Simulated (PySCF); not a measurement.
Gas-phase reaction: H₂Te + 2 C₂H₆ = Te(CH₃)₂ + 2 CH₄

Computed with PySCF (xtb for GFN2) and rigid-rotor harmonic-oscillator thermochemistry at 1 bar. † marks an energy on the PBE0/def2-TZVP geometry and frequencies; other levels use their own. MP2 freezes the core. All species are closed-shell singlets. Te: scalar-relativistic def2 core potential, no spin-orbit coupling. MP2 isn't extrapolated to the basis-set limit.

```json
[
 {"level": "GFN2-xTB", "ΔH°(298 K), kJ": "[?]"},
 {"level": "HF/def2-TZVP†", "ΔH°(298 K), kJ": "[?]"},
 {"level": "MP2/def2-SVP†", "ΔH°(298 K), kJ": "7"},
 {"level": "MP2/def2-TZVPP†", "ΔH°(298 K), kJ": "-32"},
 {"level": "PBE0/def2-SVP†", "ΔH°(298 K), kJ": "8"}
]
```

Fill in the missing entries.


- GFN2-xTB, ΔH°(298 K), kJ: 53
- HF/def2-TZVP†, ΔH°(298 K), kJ: -2
